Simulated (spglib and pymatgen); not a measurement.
Simulated powder pattern, Cu Kα, λ = 1.54184 Å (kinematic, ideal powder, no thermal factors, no anomalous dispersion; the 14 strongest lines at most, above 1 %, up to 2θ = 90°):

```tsv
2θ (°)	I/Imax (%)
30.46	63
33.20	100
33.92	84
34.58	76
35.96	55
37.83	25
38.74	75
42.68	82
43.05	41
58.41	20
59.61	32
62.16	18
64.75	28
68.85	27
```

Pick the candidate that matches the pattern.
(A) V3Sn, Pm-3n (No. 223), a = b = c = 4.9386 Å, α = β = γ = 90.00°
(B) VSn2, Fddd, origin choice 1 (No. 70), a = 5.5121 Å, b = 9.4149 Å, c = 18.6489 Å, α = β = γ = 90.00°
(C) VSi2, P6₄22 (No. 181), a = b = 4.5363 Å, c = 6.3125 Å, α = β = 90.00°, γ = 120.00°
(D) VGe2, P6₂22 (No. 180), a = b = 4.7742 Å, c = 6.5840 Å, α = β = 90.00°, γ = 120.00°

B, VSn2, Fddd, origin choice 1 (No. 70), a = 5.5121 Å, b = 9.4149 Å, c = 18.6489 Å, α = β = γ = 90.00°

Other candidates: VGe2, DFT-relaxed, Materials Project mp-1084800; VSi2, DFT-relaxed, Materials Project mp-11190; V3Sn, DFT-relaxed, Materials Project mp-21342.

The structure is the DFT-relaxed one (GGA, GGA+U or r2SCAN) of Materials Project entry mp-20887. Analysis: spglib and pymatgen, 0.01 Å.
